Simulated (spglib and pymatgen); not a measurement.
Film: ScCoP, Pnma (No. 62), a = 6.2652 Å, b = 3.7892 Å, c = 6.9347 Å, α = β = γ = 90.00°.

Substrate: Pt, Fm-3m (No. 225), a = b = c = 3.9432 Å, α = β = γ = 90.00°; face (111).

### Question
Find a small coincidence cell for low-index faces of ScCoP on Pt (111), and its misfit.

### Answer
One answer among several that fit: lattice matching after Zur and McGill, cells up to 250 Å², about 3 % in length and 1 % in angle, strain as put on the film; geometry alone, chemistry at the interface ignored.

```json
[
 {"film face": "(100)", "film meshes": "none", "substrate meshes": "–", "area (Å²)": "–", "side 1 (Å)": "–", "side 2 (Å)": "–", "angle (°)": "–", "strain 1 (%)": "–", "strain 2 (%)": "–"},
 {"film face": "(010)", "film meshes": "none", "substrate meshes": "–", "area (Å²)": "–", "side 1 (Å)": "–", "side 2 (Å)": "–", "angle (°)": "–", "strain 1 (%)": "–", "strain 2 (%)": "–"},
 {"film face": "(001)", "film meshes": "4", "substrate meshes": "14", "area (Å²)": "94.3", "side 1 (Å)": "7.38", "side 2 (Å)": "12.78", "angle (°)": "90.0", "strain 1 (%)": "-2.7", "strain 2 (%)": "+2.0"},
 {"film face": "(110)", "film meshes": "4", "substrate meshes": "30", "area (Å²)": "202.0", "side 1 (Å)": "13.94", "side 2 (Å)": "14.49", "angle (°)": "90.0", "strain 1 (%)": "+0.5", "strain 2 (%)": "-1.1"}
]
```

Pt: Structure: Materials Project mp-126, relaxed with DFT.

Coordinates from mp-1103160 of the Materials Project (computed, not measured). Analysis: spglib and pymatgen, 0.01 Å.
